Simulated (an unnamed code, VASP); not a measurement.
**TaTeS: VASP beside the unnamed code**

One calculation is typed for both programs; each brings its own data sets. How far apart do they land? Of the first pair: The structure shown is the start of the unnamed-code relaxation below; VASP solves that cell, so the two are compared at the walk's first step.

Main program and level: unnamed code; plane waves, with VASP 6.6.1 beside it; LDA.

## 1. Starting point

The cell holds 3 atoms: 1 Ta, 1 Te and 1 S. Cell: a = 3.574 Å, b = 3.574 Å, c = 30.484 Å, α = 90.0°, β = 90.0°, γ = 120.0°. Vacuum lies along c. The height across the vacuum is the one that the program set for its solve, not the one typed.

Structure file:

```cif
data_structure
_symmetry_space_group_name_H-M 'P 1'
_symmetry_Int_Tables_number 1
_cell_length_a 3.5741
_cell_length_b 3.5741
_cell_length_c 30.4836
_cell_angle_alpha 90.000
_cell_angle_beta 90.000
_cell_angle_gamma 120.000
_cell_volume 337.24
loop_
_atom_site_label
_atom_site_type_symbol
_atom_site_fract_x
_atom_site_fract_y
_atom_site_fract_z
_atom_site_occupancy
Ta1 Ta 0.00000 0.00000 0.31162 1
Te2 Te 0.66667 0.33333 0.36990 1
S3 S 0.33333 0.66667 0.26028 1
```

## 2. The unnamed code: relaxation, LDA

The unnamed code runs on its default PAW (the set named soft_2) files.

The two programs are compared at the cell with which this relaxation starts, whose forces are those of its first step.

input.yaml

```yaml
crystal:
  lattice:
    - [3.5741376707, -2.9e-09, 0.0]
    - [-1.7870688328, 3.0952940209, 0.0]
    - [0.0, 0.0, 19.21013172]
  atoms:
    - { symbol: Ta, position: [0.0, 0.0, 0.49448715] }
    - { symbol: Te, position: [0.6666666667, 0.3333333333, 0.58697982] }
    - { symbol: S, position: [0.3333333333, 0.6666666667, 0.41302018] }
  periodic: [true, true, false]
kpoints:
  mp_grid: { grid: [7, 7, 1] }
scf:
  occupations: { method: fermi_dirac, width: 0.05 }
hamiltonian:
  xc: lda
output:
  forces: true
  stress: true
  write_density: true
  write_potential: true
  elf: true
  volumetric_format: npy
relax:
  f_tol: 0.02
  max_steps: 50
  cell: {}
```

Run with:

```console
> dft run input.yaml --threads 1 --pin off --max-ram 4096MiB --backend cpu --events-out ev --progress --plain --runs-dir out
```

Numbers of over 12 decimals in the logs are rounded to 6 here.

The program printed:

```text
Warning: crystal.periodic: the lattice vector that does not repeat stood 0.000° off the slab's normal, 19.210 Å along it as the deck builds it. The run solves the slab on a vector along the normal, 30.484 Å long, with every atom where it was (on the deck's vector they left 15.87 Å outside them, and the widest stretch free of ions among them is 1.78 Å). A fractional position that the run reports is one of the run's ce [...]
crystal.periodic: the lattice vector that does not repeat stood 0.000° off the slab's normal, 19.210 Å along it as the deck builds it. The run solves the slab on a vector along the normal, 30.484 Å long, with every atom where it was (on the deck's vector they left 15.87 Å outside them, and the widest stretch free of ions among them is 1.78 Å). A fractional position that the run reports is one of the run's cell, which [...]
Engine: dft, aarch64-unknown-linux-gnu
Pseudopotentials: kind: paw
Pseudopotential: Ta, paw, valence charge 13, recommended cutoff 420 eV (normal), Ta.paw
Pseudopotential: Te, paw, valence charge 16, recommended cutoff 420 eV (normal), Te.paw
Pseudopotential: S, paw, valence charge 6, recommended cutoff 420 eV (normal), S.paw
Functional definition: SPW92
  exchange = slater_x
  correlation = pw_c
Crystal: 3 atoms, lattice volume = 337.240 Å³
Basis set: ecut = 420 eV, 6467 PW (Γ)
Bands: 22, of which v1, the nominal top of the filled ones, is band 18 counted from 1 (17 counted from 0)
Symmetry: 6 space group operations
Space group: P3m1 (ITA 156), of the structure as read, at distance tolerance 7.0e-5 Å
k-points: 8 of 49 (time reversal used)
Non-local potential: Ta, projectors of the file, l = 0: 3, l = 1: 2, l = 2: 2, l = 3: 1
Non-local potential: Te, projectors of the file, l = 0: 2, l = 1: 2, l = 2: 2, l = 3: 2
Non-local potential: S, projectors of the file, l = 0: 2, l = 1: 2, l = 2: 2
PAW form: soft (Blöchl's): semilocal exchange-correlation on the pseudo side does not see the compensation charge
PAW frozen core: Ta, regenerated for the run's functional, and the local potential with it (the file was generated under x = pbe(κ = 0.804, μ = 0.219515), c = pbe(β = 0.066725))
PAW frozen core: Te, regenerated for the run's functional, and the local potential with it (the file was generated under x = pbe(κ = 0.804, μ = 0.219515), c = pbe(β = 0.066725))
PAW frozen core: S, regenerated for the run's functional, and the local potential with it (the file was generated under x = pbe(κ = 0.804, μ = 0.219515), c = pbe(β = 0.066725))
PAW one-centre angular grid: Ta, 590 points (default); XC on 64 Gauss nodes
PAW one-centre angular grid: Te, 590 points (default); XC on 64 Gauss nodes
PAW one-centre angular grid: S, 110 points (default); XC on 64 Gauss nodes
[...]
iter 1 solved again at ethr=1.31e-7 eV; its pass at ethr=3.10e-3 eV (dr2=4.58e-5 eV) is discarded
SCF iter   1: F=—  HF=-17381.217730 eV  |F-HF|=—  |Δ(HF+E_count)|=         —  Δρ=7.21e-5  dr2=4.67e-5  ethr=1.31e-7  ⟨swp⟩=3.0  Hψ=1210  notcnv=0
preconditioner: auto → LDOS  [insulator: Δε(μ)=0.128 eV  Ē_g=8.071 eV  σ=0.050 eV  W_gap=0.55  n_scr=18 (ndim 8)  ℏωp=8.6 eV  f_vac=0.759  D(μ)=4.11/eV (n_scr^D=14)  ε∞_Penn≈2.1  β→1.0]
SCF iter   2: F=—  HF=-17381.217717 eV  |F-HF|=—  |Δ(HF+E_count)|=   1.27e-5  Δρ=3.37e-5  dr2=4.89e-6  ethr=1.31e-7  ⟨swp⟩=2.8  Hψ=268  notcnv=0
SCF iter   3: F=—  HF=-17381.217708 eV  |F-HF|=—  |Δ(HF+E_count)|=   8.84e-6  Δρ=1.88e-5  dr2=2.79e-6  ethr=1.40e-8  ⟨swp⟩=3.5  Hψ=393  notcnv=0
SCF iter   4: F=—  HF=-17381.217708 eV  |F-HF|=—  |Δ(HF+E_count)|=   1.45e-7  Δρ=6.86e-6  dr2=4.16e-7  ethr=7.98e-9  ⟨swp⟩=2.9  Hψ=316  notcnv=0
SCF iter   5: F=—  HF=-17381.217708 eV  |F-HF|=—  |Δ(HF+E_count)|=   1.37e-8  Δρ=1.60e-6  dr2=5.30e-8  ethr=1.19e-9  ⟨swp⟩=3.5  Hψ=320  notcnv=0
SCF iter   6: F=-17381.217708 eV  HF=-17381.217708 eV  |F-HF|=1.14e-8  |Δ(HF+E_count)|=   3.87e-9  Δρ=7.04e-7  dr2=1.24e-8  ethr=7.25e-11  ⟨swp⟩=13.8  Hψ=1502  notcnv=0
SCF 7 converged in 6 iterations: F = -17381.217708 eV  dr2 = 1.24e-8
relax step   7: F+E_penalty+E_count = -17381.21770785 eV  Δ(F+E_penalty+E_count) = -1.666e-5 eV  max|allowed force component| = 9.735e-3 eV/Å  Δτ_max = 0.0022 Å  P = -0.037 N/m  Ω = 313.669 Å³  fix = [c, alpha, beta]  reactions: c -0.000 N/m  (6 SCF iters, dr2 threshold 2.54e-8 eV, accepted)
iter 1 solved again at ethr=3.26e-7 eV; its pass at ethr=3.10e-3 eV (dr2=1.14e-4 eV) is discarded
SCF iter   1: F=—  HF=-17381.217719 eV  |F-HF|=—  |Δ(HF+E_count)|=         —  Δρ=9.24e-7  dr2=1.58e-8  ethr=3.26e-7  ⟨swp⟩=6.0  Hψ=2265  notcnv=0
eigensolver tolerance schedule: the retry pair's looser diagonalisation over-reported the residual by 7247.01 of it (diagonalisation noise at 3.21 of the residual, at the tolerance the schedule requests for it); recorded, not acted on — ethr = c·dr2/N_el stays at c = 1.0e-1
preconditioner: auto → LDOS  [insulator: Δε(μ)=0.127 eV  Ē_g=8.070 eV  σ=0.050 eV  W_gap=0.55  n_scr=18 (ndim 8)  ℏωp=8.6 eV  f_vac=0.759  D(μ)=4.12/eV (n_scr^D=14)  ε∞_Penn≈2.1  β→1.0]
SCF iter   2: F=—  HF=-17381.217708 eV  |F-HF|=—  |Δ(HF+E_count)|=   1.08e-5  Δρ=8.13e-7  dr2=3.19e-9  ethr=4.50e-11  ⟨swp⟩=5.6  Hψ=636  notcnv=0
SCF iter   3: F=—  HF=-17381.217708 eV  |F-HF|=—  |Δ(HF+E_count)|=  4.00e-11  Δρ=3.33e-7  dr2=1.79e-9  ethr=9.11e-12  ⟨swp⟩=2.6  Hψ=329  notcnv=0
SCF iter   4: F=—  HF=-17381.217708 eV  |F-HF|=—  |Δ(HF+E_count)|=  2.29e-10  Δρ=1.35e-7  dr2=1.21e-10  ethr=5.11e-12  ⟨swp⟩=3.5  Hψ=390  notcnv=0
SCF iter   5: F=—  HF=-17381.217708 eV  |F-HF|=—  |Δ(HF+E_count)|=  3.27e-11  Δρ=6.62e-8  dr2=2.15e-11  ethr=1.00e-12  ⟨swp⟩=2.2  Hψ=273  notcnv=0
SCF iter   6: F=-17381.217708 eV  HF=-17381.217708 eV  |F-HF|=6.18e-11  |Δ(HF+E_count)|=  2.91e-11  Δρ=2.11e-8  dr2=2.07e-12  ethr=1.00e-12  ⟨swp⟩=13.6  Hψ=1234  notcnv=0
SCF 8 converged in 6 iterations: F = -17381.217708 eV  dr2 = 2.07e-12
relax step   8: F+E_penalty+E_count = -17381.21770786 eV  Δ(F+E_penalty+E_count) = -1.068e-8 eV  max|allowed force component| = 9.745e-3 eV/Å  Δτ_max = 0.0000 Å  P = -0.037 N/m  Ω = 313.669 Å³  fix = [c, alpha, beta]  reactions: c -0.000 N/m  stress off target by 3.67e-2 N/m on what of the cell is left free  SCF on the basis re-selected at this cell (its energy is not comparable with the rows above)  (6 SCF iters)
basis re-selected at this cell: Δ(F+E_penalty+E_count) = -1.068e-8 eV, ΔP = +0.000 N/m vs the last step (what re-selecting the basis moved, of the pressure what is left beyond the Pulay correction that the steps carried, after the strain that the cell walked since its last selection, with what the two solves' SCF thresholds leave and, on support functions, any second-order correction that the steps lacked; it is no m [...]
WARN: The output density's exchange-correlation potential varies sharply where the density is thin. Do not read a vacuum level from v_tot or v_xc, or from such a field of the output density. On a cell that repeats whose density bears no net charge and no dipole along the vacuum's axis use v_es (v_loc + v_h of the components); under efield.dipole_correction with no amplitude use v_es + v_field, which holds any externa [...]
SCF converged after 6 iterations
Free energy (F): -17381.217708 eV
Harris-Foulkes:  -17381.217708 eV  (|F-HF|=6.18e-11)
Internal energy: -17381.185911 eV  (E = F + TS)
E sigma→0 (E₀):  -17381.201809 eV
Entropy (-TS):   -0.031797 eV (-10.599 meV/atom)
Fermi energy:    -4.772447 eV
--- Per-component energies (eV) ---
  E_band       = -978.628300
  E_kinetic    = 658.394232
  E_local      = -66911.277312  (includes V_loc(G=0)·N_el)
  E_nonlocal   = -254.809069
  E_hartree    = 33217.054462
  E_xc         = -438.092423
  E_vxc        = -398.164280  (∫ρ·V_xc dr)
  E_paw        = -13228.244572  (= ΣΔE_a)
  E_vpaw       = -506.880795  (= ΣTr[D̂ρ^β])
  E_aug_tail   = -0.000048  (compensation charges beyond the density's cutoff)
  E_ewald      = 29574.698058
  E_core_change = 1.090762  (= ΣΔE_core)
  E_smearing   = -0.031797  (= −TS)
  E_closure    = -0.000000  (closes the sum)
  Σ components = -17381.217708   (vs F -17381.217708, Δ=0.00e0)
--- Forces (eV/Å), atoms counted from 1 ---
  atom   1  Ta     0.00000000     0.00000000    -0.00021174
  atom   2  Te     0.00000000    -0.00000000    -0.00975044
  atom   3  S      0.00000000     0.00000000     0.00963591
  max |Σ_I F_I| component: 3.26e-4 eV/Å
--- 2D stress c σ (N/m, compression-positive) ---
       -0.036725      -0.000000       0.000000
       -0.000000      -0.036725      -0.000000
        0.000000      -0.000000      -0.000000
  P = ½ c Tr σ = -0.0367 N/m
--- Band table (eV; the first three rows and the last of 8) ---
  k-point 0: bands = [... 14 lower, -7.8044, -4.6668, -4.6668, -4.3719, -3.9266, -3.9266, -1.2869, -0.4835]
  k-point 1: bands = [... 14 lower, -7.2915, -6.2650, -5.3391, -4.6883, -3.5384, -3.2641, -1.4976, -0.7747]
  k-point 2: bands = [... 14 lower, -8.3295, -7.1266, -5.7504, -5.4008, -3.4270, -2.8855, -1.1299, -0.6282]
  k-point 7: bands = [... 14 lower, -8.5184, -8.2468, -7.6684, -4.0870, -3.7816, -2.6968, -1.2934, -0.3927]
  the weakly bound empty levels are not read free of the cell's end (no_gap_told)
--- Relaxed structure (6 steps of the walk, 6 accepted, 2 SCFs on fresh bases) ---
  F+E_penalty+E_count = -17381.21770786 eV   max|allowed force component| = 9.745e-3 eV/Å   (the final SCF, on the basis selected at the relaxed cell)
  cell:  # Å, volume = 313.6688 Å³
    - [3.446969, -2.8182691528531368e-9, 0]
    - [-1.723485, 2.985163, 0]
    - [0, 0, 30.483575]
  atoms:
    - { symbol: Ta, position: [0, 0, 0.307824] }
    - { symbol: Te, position: [0.666667, 0.333333, 0.371639] }
    - { symbol: S, position: [0.333333, 0.666667, 0.262332] }
```

Elapsed: 42 s, on 1 thread of Arm Neoverse V2, shared host; peak memory 0.43 GiB.

The column dr2 measures how far the density is from self-consistency, as an energy; F and HF (Harris–Foulkes) agree once it is small.

## 3. VASP: single point, LDA, start cell, pair 1

The same cell, functional (in two slightly different forms), mesh and smearing now go to VASP, with its own data sets.

Lines of VASP's logs that name or quote its potential files are left out.

INCAR

```
SYSTEM = TaTeS
PREC = Accurate
ENCUT = 400
EDIFF = 1E-06
NELM = 120
ISMEAR = -1
SIGMA = 0.05
LREAL = .FALSE.
ALGO = Normal
GGA = CA
NBANDS = 17
LASPH = .TRUE.
LORBIT = 11
LWAVE = .FALSE.
LCHARG = .FALSE.
ISIF = 2
LDIPOL = .TRUE.
IDIPOL = 3
DIPOL = 0.5 0.5 0.314
LVHAR = .TRUE.
GGA_COMPAT = .FALSE.
NELMDL = -8
```

POSCAR

```
TaTeS
1.0
    3.5741380000      0.0000000000      0.0000000000
   -1.7870690000      3.0952940000      0.0000000000
    0.0000000000      0.0000000000     30.4835750000
Ta Te S
1 1 1
Direct
    0.0000000000      0.0000000000      0.3116157800
    0.6666667205      0.3333334410      0.3699028083
    0.3333332795      0.6666665590      0.2602769524
```

KPOINTS

```
Automatic mesh
0
Gamma
7 7 1
0 0 0
```

Potentials, in the order of the species: Ta_pv, Te and S (LDA family, release 64).

Run with:

```console
> mpirun -np 1 vasp_std
```

The program printed:

```text
[banner, memory and clock lines left out]
running    1 mpi-ranks, on    1 nodes
 distrk:  each k-point on    1 cores,    1 groups
 distr:  one band on    1 cores,    1 groups

 POSCAR found type information on POSCAR TaTeS
 POSCAR found :  3 types and       3 ions
 LDA part: xc-table for (Slater(with rela. corr.)+CA(PZ))
 , standard interpolation
 POSCAR, INCAR and KPOINTS ok, starting setup
 FFT: planning ... GRIDC
 FFT: planning ... GRID_SOFT
 FFT: planning ... GRID
 WAVECAR not read
 entering main loop
       N       E                     dE             d eps       ncg     rms          rms(c)
DAV:   1     0.106240172211E+03    0.10624E+03   -0.86985E+03   360   0.770E+02
DAV:   2    -0.117157878478E+02   -0.11796E+03   -0.11325E+03   354   0.165E+02
DAV:   3    -0.239245284366E+02   -0.12209E+02   -0.12104E+02   406   0.528E+01
DAV:   4    -0.241708604949E+02   -0.24633E+00   -0.24350E+00   431   0.846E+00
DAV:   5    -0.241728304163E+02   -0.19699E-02   -0.19693E-02   416   0.781E-01
DAV:   6    -0.241728835623E+02   -0.53146E-04   -0.53139E-04   408   0.992E-02
DAV:   7    -0.241728842287E+02   -0.66647E-06   -0.66622E-06   440   0.109E-02
DAV:   8    -0.241728842411E+02   -0.12385E-07   -0.12054E-07   304   0.148E-03    0.152E+01
DAV:   9    -0.230035280976E+02    0.11694E+01   -0.60874E+00   347   0.143E+01    0.852E+00
DAV:  10    -0.229031926227E+02    0.10034E+00   -0.22379E+00   337   0.674E+00    0.285E+00
DAV:  11    -0.228047364415E+02    0.98456E-01   -0.53312E-01   348   0.384E+00    0.748E-01
DAV:  12    -0.228040733340E+02    0.66311E-03   -0.21585E-02   392   0.907E-01    0.324E-01
DAV:  13    -0.228036576642E+02    0.41567E-03   -0.75848E-03   358   0.559E-01    0.270E-01
DAV:  14    -0.228033377574E+02    0.31991E-03   -0.23104E-03   391   0.278E-01    0.767E-02
[...]
DAV:  21    -0.228042309337E+02   -0.53165E-04   -0.25212E-06   300   0.648E-03    0.376E-03
DAV:  22    -0.228042422941E+02   -0.11360E-04   -0.17553E-07   319   0.219E-03    0.191E-03
DAV:  23    -0.228042575609E+02   -0.15267E-04   -0.75448E-07   255   0.258E-03    0.155E-03
DAV:  24    -0.228042602188E+02   -0.26579E-05   -0.12252E-07   310   0.128E-03    0.709E-04
DAV:  25    -0.228042640456E+02   -0.38269E-05   -0.10091E-07   261   0.898E-04    0.435E-04
DAV:  26    -0.228042652828E+02   -0.12372E-05   -0.15045E-08   236   0.393E-04    0.424E-04
DAV:  27    -0.228042665116E+02   -0.12288E-05   -0.24413E-08   247   0.419E-04    0.299E-04
DAV:  28    -0.228042669163E+02   -0.40467E-06   -0.35222E-09   223   0.223E-04
   1 F= -.22804267E+02 E0= -.22786701E+02  d E =-.351321E-01
```

(Continued in part 2 of 2.)

[Lines on the potential files, build, host, timing and source positions are cut from VASP's logs without a mark.]

[Logs are printed without paths, hosts, clocks, repeated set-up lines and the standing remarks that a program may print on its own settings, such as how far it seeks lower states.]

[Hosts, paths, dates, database ids (printed as entryN), source tags and the programs' standing remarks are cut or masked in the printed files.]

[VASP runs that did not converge can be left out without a line of their own.]
